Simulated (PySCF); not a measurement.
Gas-phase reaction: 3 BF2OH = B3O3F3 + 3 HF

Computed with PySCF and rigid-rotor harmonic-oscillator thermochemistry at 1 bar. † marks an energy on the PBE0/def2-TZVP geometry and frequencies; other levels use their own. MP2 freezes the core. All species are closed-shell singlets. BF2OH: computed as isolated molecules; such fragments, hydroxides, amides, oligomers or adducts are transient or little studied in the gas. MP2 isn't extrapolated to the basis-set limit; its ΔH°(298 K) is 127.0 kJ in def2-SVP and 94.2 kJ in def2-TZVPP. The harmonic model lacks anharmonicity and excited electronic states, which grow with temperature; levels with a mode under 35 cm⁻¹ are left out. Internal rotation in BF2OH is treated as a harmonic vibration of one conformer, which makes the entropy rough.

```tsv
level	ΔE electronic, kJ	ΔH°(298 K), kJ	ΔS°(298 K), J/K	ΔG°(1200 K), kJ
BLYP/def2-TZVP†	142	130	46	65
MP2/def2-TZVPP†	106	94	46	29
PBE/def2-TZVP†	132	120	46	54
PBE0/def2-QZVP†	113	101	46	35
PBE0/def2-TZVP	125	113	46	48
ωB97M-V/def2-TZVP†	123	111	46	46
```
ΔH° is lowest at MP2/def2-TZVPP† and highest at BLYP/def2-TZVP†. No reference value is set beside these.
